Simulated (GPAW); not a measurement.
**Worked example: self-consistent single point of NiI2 (I4_1/amd, 6 atoms in the cell) in GPAW**

Method of the run: PBEsol, GPAW PAW datasets PBEsol (made by gpaw-setup) (plane waves; GPAW).

The input file:

```python
from ase import Atoms
from ase.units import GPa
from gpaw import GPAW

atoms = Atoms(['Ni', 'Ni', 'I', 'I', 'I', 'I'],
              cell=[[-2.656541, 2.656541, 6.677499],
                    [2.656541, -2.656541, 6.677499],
                    [2.656541, 2.656541, -6.677499]],
              scaled_positions=[[0.500000, 0.500000, 0.000000],
                                [0.250000, 0.750000, 0.500000],
                                [0.291900, 0.291900, 0.000000],
                                [0.041900, 0.541900, 0.500000],
                                [0.458100, 0.958100, 0.500000],
                                [0.708100, 0.708100, 0.000000]],
              pbc=True)

atoms.set_initial_magnetic_moments([2.0, 2.0, 0.0, 0.0, 0.0, 0.0])

calc = GPAW(spinpol=True,
            mode={'name': 'pw', 'ecut': 850},
            xc='PBEsol',
            kpts={'size': (4, 4, 4), 'gamma': True},
            occupations={'name': 'methfessel-paxton', 'width': 0.2, 'order': 1},
            nbands=-12,
            convergence={'density': 1e-05, 'energy': 1e-05},
            symmetry={'symmorphic': False, 'tolerance': 0.0005},
            maxiter=100)

atoms.calc = calc

energy = atoms.get_potential_energy()
print('Energy (eV):', round(energy, 6))
forces = atoms.get_forces()
print('Forces (eV/Ang):')
print(forces.round(5))
stress = atoms.get_stress()
print('Stress (GPa, Voigt):', (stress / GPa).round(4))
```

The program printed (abridged):

```
Input parameters:
  convergence: {density: 1e-05,
                energy: 1e-05}
  kpts: {gamma: True,
         size: (4, 4, 4)}
  maxiter: 100
  mode: {ecut: 850,
         name: pw}
  nbands: -12
  occupations: {name: methfessel-paxton,
                order: 1,
                width: 0.2}
  spinpol: True
  symmetry: {symmorphic: False,
             tolerance: 0.0005}
  xc: PBEsol

species:
  Ni:
    name: Nickel
    Z: 28.0
    valence: 16
    core: 12
    charge: 0.0
    file: Ni.PBEsol.gz

    # Using partial waves for Ni as LCAO basis

  I:
    name: Iodine
    Z: 53.0
    valence: 7
    core: 46
    charge: 0.0
    file: I.PBEsol.gz

    # Using partial waves for I as LCAO basis

Reference energy: -856505.178793  # eV

Spin-polarized calculation.
Initial magnetic moment: 4.000000

site-packages/gpaw/utilities/gpts.py:44: UserWarning: Initial realspace grid (56,56,54) inconsistent with symmetries.
site-packages/gpaw/utilities/gpts.py:71: UserWarning: Using symmetrized grid: (56,56,56).

  warnings.warn('Using symmetrized grid: ({},{},{}).\n'.format(*N_c))
Convergence criteria:
 Maximum [total energy] change in last 3 cyles: 1e-05 eV / valence electron
 Maximum integral of absolute [dens]ity change: 1e-05 electrons / valence electron
 Maximum integral of absolute [eigenst]ate change: 4e-08 eV^2 / valence electron
 Maximum number of scf [iter]ations: 100

Symmetries present (total): 16
Symmetries with fractional translations: 8
64 k-points: 4 x 4 x 4 Monkhorst-Pack grid + [1/8,1/8,1/8]
13 k-points in the irreducible part of the Brillouin zone
       k-points in crystal coordinates                weights
   0:     0.00000000    0.00000000    0.00000000          1/64
   1:     0.25000000   -0.25000000    0.00000000          4/64
   2:     0.25000000   -0.25000000    0.25000000          4/64
   [... 7 lines left out ...]
          ...
  12:     0.50000000    0.50000000    0.50000000          1/64

Wave functions: Plane wave expansion
  Cutoff energy: 850.000 eV
  Number of coefficients (min, max): 10570, 10639
  Pulay-stress correction: 0.000000 eV/Ang^3 (de/decut=0.000000)

Occupation numbers: Methfessel-Paxton:
  width: 0.2000  # eV
  order: 1

Eigensolver

Densities:
  Coarse grid: 56*56*56 grid
  Fine grid: 112*112*112 grid
  Total Charge: 0.000000

Density mixing:
  Method: difference
  Backend: pulay
  Linear mixing parameter: 0.05
  old densities: 5
  Damping of long wavelength oscillations: 50

Hamiltonian:
  XC and Coulomb potentials evaluated on a 112*112*112 grid
  External potential:
    NoExternalPotential

XC parameters: PBEsol with 2 nearest neighbor stencil

Number of atoms: 6
Number of atomic orbitals: 40
Number of bands in calculation: 44
Number of valence electrons: 60
Bands to converge: occupied

Density initialized from atomic densities
  40 bands from LCAO basis set
  4 bands from random numbers

Atomic positions and initial magnetic moments

Positions:
   0 Ni     0.000000    0.000000    6.677499    ( 0.0000,  0.0000,  2.0000)
   1 Ni     2.656541    0.000000    3.338750    ( 0.0000,  0.0000,  2.0000)
   2 I      0.000000   -0.000000    3.898324    ( 0.0000,  0.0000,  0.0000)
   3 I      2.656541   -0.000000    0.559574    ( 0.0000,  0.0000,  0.0000)
   4 I      2.656541    0.000000    6.117925    ( 0.0000,  0.0000,  0.0000)
   5 I      0.000000   -0.000000    9.456674    ( 0.0000,  0.0000,  0.0000)

Unit cell:
           periodic     x           y           z      points  spacing
  1. axis:    yes   -2.656541    2.656541    6.677499    56     0.0882
  2. axis:    yes    2.656541   -2.656541    6.677499    56     0.0882
  3. axis:    yes    2.656541    2.656541   -6.677499    56     0.0671

  Lengths:   7.661815   7.661815   7.661815
  Angles:  139.425767 139.425767  58.726237

Effective grid spacing dv^(1/3) = 0.1024

     iter     time        total  log10-change:  magmom
                         energy   eigst   dens
iter:   1 --:--:--   -24.758361                   +4.0014
iter:   2 --:--:--   -23.838896   -0.75  -1.35    +1.6208
iter:   3 --:--:--   -22.893563   -0.93  -1.44    +0.1468
iter:   4 --:--:--   -23.020521   -1.60  -1.63    +0.0693
iter:   5 --:--:--   -22.800222   -2.26  -1.59    +0.0523
iter:   6 --:--:--   -22.714007   -2.42  -2.12    +0.0308
iter:   7 --:--:--   -22.716805   -3.88  -2.26    +0.0190
iter:   8 --:--:--   -22.705144   -3.27  -2.44    +0.0017
iter:   9 --:--:--   -22.705117   -4.82  -2.97    +0.0012
iter:  10 --:--:--   -22.704958c  -4.41  -3.00    +0.0003
iter:  11 --:--:--   -22.704716c  -5.25  -3.22    +0.0001
iter:  12 --:--:--   -22.704721c  -6.35  -3.71    +0.0000
iter:  13 --:--:--   -22.704711c  -7.18  -3.70    +0.0000
iter:  14 --:--:--   -22.704702c  -6.79  -3.85    -0.0000
iter:  15 --:--:--   -22.704701c  -6.59  -4.03    -0.0000
iter:  16 --:--:--   -22.704702c  -7.70c -4.43    -0.0000
iter:  17 --:--:--   -22.704702c  -8.03c -4.49    -0.0000
iter:  18 --:--:--   -22.704702c  -8.36c -4.77    -0.0000
iter:  19 --:--:--   -22.704702c  -9.53c -4.94    -0.0000
iter:  20 --:--:--   -22.704702c  -8.90c -4.99    -0.0000
iter:  21 --:--:--   -22.704702c -10.18c -5.56c   -0.0000

Converged after 21 iterations.

Dipole moment: (9.168936, -9.168936, -0.000000) |e|*Ang

Total magnetic moment: (0.000000, 0.000000, -0.000000)
Local magnetic moments:
   0 Ni ( 0.000000,  0.000000, -0.000000)
   1 Ni ( 0.000000,  0.000000, -0.000000)
   2 I  ( 0.000000,  0.000000, -0.000000)
   3 I  ( 0.000000,  0.000000, -0.000000)
   4 I  ( 0.000000,  0.000000, -0.000000)
   5 I  ( 0.000000,  0.000000, -0.000000)

Energy contributions relative to reference atoms: (reference = -856505.178793)

Kinetic:        +16.003718
Potential:      -10.877702
External:        +0.000000
XC:             -28.014016
Entropy (-ST):   +0.027619
Local:           +0.164885
SIC:             +0.000000
--------------------------
Free energy:    -22.695496
Extrapolated:   -22.704702

Spin contamination: 0.000000 electrons
Showing only first 2 kpts
                      Up                     Down
 Kpt  Band  Eigenvalues  Occupancy  Eigenvalues  Occupancy
  0    28      3.33383    1.00945      3.33383    1.00945
  0    29      3.47060    1.03524      3.47060    1.03524
  0    30      3.48221    1.03540      3.48221    1.03540
  0    31      3.48221    1.03540      3.48221    1.03540

  1    28      3.37979    1.01780      3.37979    1.01780
  1    29      3.52457    1.02442      3.52457    1.02442
  1    30      4.11168   -0.00959      4.11168   -0.00959
  1    31      4.37055   -0.00002      4.37055   -0.00002

Fermi level: 3.72323

No gap
No difference between direct/indirect transitions
Energy (eV): -22.704702

Forces in eV/Ang:
  0 Ni   -0.00000   -0.00000   -0.00000
  1 Ni   -0.00000   -0.00000   -0.00000
  2 I     0.00000   -0.00000    0.53269
  3 I    -0.00000    0.00000    0.53269
  4 I     0.00000    0.00000   -0.53269
  5 I     0.00000    0.00000   -0.53269

Stress tensor:
     0.013304     0.000000     0.000000
     0.000000     0.013304    -0.000000
     0.000000    -0.000000     0.045385
Stress (GPa, Voigt): [ 2.1315  2.1315  7.2716 -0.      0.      0.    ]
```

The run converged in 21 iterations. GPAW prints stress with tension positive.

The starting cell was generated: these elements placed on a structure prototype, without a prior relaxation; it need not be a known phase or ordering of this composition. Spin-orbit coupling is off. The starting moments vanished: the run ended non-magnetic, which need not be the lowest state. With a pressure of about -4 GPa the cell is away from its equilibrium volume at this level.

Cost on one core of a shared machine: roughly 7 min.
